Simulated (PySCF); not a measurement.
Gas-phase reaction: 2 GeH3F → 2 GeH2 + H2 + 2 F

Computed with PySCF and rigid-rotor harmonic-oscillator thermochemistry at 1 bar. † marks an energy on the PBE0/def2-TZVP geometry and frequencies; other levels use their own. MP2 and CCSD(T) freeze the core. 6-31G* has spherical d functions here. Open shells (unrestricted): F (multiplicity 2); the rest are closed-shell singlets. Spin-orbit splitting is ignored; it lowers the true energy and changes the entropy of F. B3LYP is the form with VWN-RPA correlation. Ge: all electrons, no relativistic terms. GeH2: computed as isolated molecules; such fragments, hydroxides, amides, oligomers or adducts are transient or little studied in the gas. MP2 isn't extrapolated to the basis-set limit. CCSD(T) isn't extrapolated to the basis-set limit.

```csv
level,"ΔH°(298 K), kJ"
B3LYP/def2-TZVP†,___
CCSD(T)/def2-TZVPP†,1119
HF/6-31G*,___
HF/def2-TZVP†,___
MP2/def2-TZVPP†,1202
PBE/def2-SVP,1150
r2SCAN/def2-TZVP†,1148
ωB97M-V/def2-TZVP†,1111
ωB97X-V/def2-TZVP†,___
```

Q: Complete the blanks.

A: 
- B3LYP/def2-TZVP†, ΔH°(298 K), kJ: 1079
- HF/6-31G*, ΔH°(298 K), kJ: 829
- HF/def2-TZVP†, ΔH°(298 K), kJ: 864
- ωB97X-V/def2-TZVP†, ΔH°(298 K), kJ: 1140
